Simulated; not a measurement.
System: sum formula MoOH (charge 0, sextet). The spin state was set by rule; other spins were not relaxed. 
Coordinates optimised at B3LYP-D3(BJ)/def2-TZVP:
```xyz
3

Mo    -0.0308    -0.0098    -0.3489
O      0.0488     0.0496     1.5788
H      0.9042     0.0159     2.0233
```
Charge 0, spin multiplicity 6.

Total electronic energies in hartree. Valence correlation only, unless marked. Open shells are spin-unrestricted. Spin-orbit coupling is left out. The frozen core is the preceding noble-gas configuration, with the filled d and f shells of earlier blocks. In def2 rows, elements after Kr have scalar-relativistic effective core potentials. STO-3G rows are all-electron and non-relativistic. CBS marks a two-point X^-3 extrapolation of the correlation energy; Hartree-Fock from the larger set.

```tsv
level	program	energy (Eh)
HF/def2-TZVPP	unnamed code	-143.05442
PBE/def2-TZVPD	unnamed code	-143.95229
BLYP-D3(BJ)/def2-TZVPD	unnamed code + dftd3	-143.97143
r2SCAN/def2-TZVPD	unnamed code	-144.01686
r2SCAN-D4/def2-TZVPD	unnamed code + dftd4	-144.01723
B97M-V/def2-TZVPD	unnamed code	-143.99335
B3LYP/def2-TZVPD	unnamed code	-144.02949
PBE0/STO-3G	unnamed code	-4012.04820
PBE0/def2-QZVPP	unnamed code	-143.92980
r2SCAN0-D4/def2-TZVPD	unnamed code + dftd4	-143.96217
r2SCAN0/def2-TZVPD	unnamed code	-143.96172
LC-wPBE-D3(BJ)/def2-TZVPD	unnamed code + dftd3	-143.97870
B2GP-PLYP-D3(BJ)/def2-TZVPD	unnamed code + dftd3	-143.71680
B2PLYP-D4/def2-TZVPD	unnamed code + dftd4	-143.77540
RPA@PBE/def2-TZVPP	unnamed code	-143.60318
MP2/def2-TZVPP	unnamed code	-143.40304
RI-MP2/def2-TZVPPD	unnamed code	-143.40700
RI-MP2/CBS(def2-TZVPPD,def2-QZVPPD)	unnamed code	-143.4538
SCS-MP2/def2-TZVPP	unnamed code	-143.35672
CCSD/def2-TZVPPD	unnamed code	-143.41341
CCSD/def2-QZVPPD	unnamed code	-143.43983
CCSD(T)/def2-QZVPP	unnamed code	-143.45551
CCSD(T)/CBS(def2-TZVPPD,def2-QZVPPD)	unnamed code	-143.4736
```

Totals of different functionals don't rank their quality; only differences between species are comparable.
